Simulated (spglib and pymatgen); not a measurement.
Space group Pnma (No. 62); a = 5.827 Å, b = 7.844 Å, c = 5.405 Å, α = 90.00°, β = 90.00°, γ = 90.00°

```csv
atom,site,symmetry,x,y,z
Pr,4c,.m.,0.0728,0.7500,0.0222
Rh,4b,-1,0.0000,0.0000,0.5000
O,8d,1,0.1976,0.0509,0.8119
O,4c,.m.,0.0300,0.2500,0.3963
```

Task: With the formal charges Pr +3, Rh +3, O -2, give the electrostatic site potentials and the Ewald energy per formula unit.

Result: Ewald energy -162.74 eV per PrRhO3 (-15702 kJ/mol). Potentials: Pr (4c) -28.95 V, Rh (4b) -34.89 V, O (8d) 22.20 V, O (4c) 22.58 V (zero of potential: the cell average). This is the point-charge term alone, without repulsion, polarisation or covalency.

Coordinates from mp-4789 of the Materials Project (computed, not measured). Analysis: spglib and pymatgen, 0.01 Å.
